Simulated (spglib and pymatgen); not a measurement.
**TmSnPd: one structure**

This cell was written in a non-standard basis with a shifted origin.

```yaml
crystal:
  lattice:
    - [-11.27913, 6.51201, 3.87167]
    - [-3.75971, 6.51201, 3.87167]
    - [-11.27913, 6.51201, 0.00000]
  atoms:
    - { symbol: Pd, position: [0.71418, 0.67961, 0.22943] }
    - { symbol: Pd, position: [0.21418, 0.67961, 0.06276] }
    - { symbol: Pd, position: [0.71418, 0.67961, 0.89610] }
    - { symbol: Sn, position: [0.97652, 0.41727, 0.56276] }
    - { symbol: Sn, position: [0.18950, 0.20429, 0.82510] }
    - { symbol: Sn, position: [0.97652, 0.41727, 0.30042] }
    - { symbol: Tm, position: [0.81034, 0.08345, 0.06276] }
    - { symbol: Tm, position: [0.81034, 0.08345, 0.46660] }
    - { symbol: Tm, position: [0.02186, 0.87193, 0.65892] }
```

**Question.** Find the space group, the conventional cell and the occupied Wyckoff positions.

**Answer.** Hexagonal, point group -6m2, Pearson symbol hP9; the primitive cell holds 9 atoms. Sites, in one of the equivalent choices of origin:

Space group P-62m (No. 189); a = 7.519 Å, b = 7.519 Å, c = 3.872 Å, α = 90.00°, β = 90.00°, γ = 120.00°

```json
[
 {"atom": "Tm", "site": "3g", "symmetry": "m2m", "x": "0.5962", "y": "0.5962", "z": "0.5000"},
 {"atom": "Sn", "site": "3f", "symmetry": "m2m", "x": "0.2623", "y": "0.2623", "z": "0.0000"},
 {"atom": "Pd", "site": "2c", "symmetry": "-6..", "x": "0.3333", "y": "0.6667", "z": "0.0000"},
 {"atom": "Pd", "site": "1b", "symmetry": "-62m", "x": "0.0000", "y": "0.0000", "z": "0.5000"}
]
```

Structure: Materials Project mp-1078911, relaxed with DFT. Worked out with spglib and pymatgen to 0.01 Å.
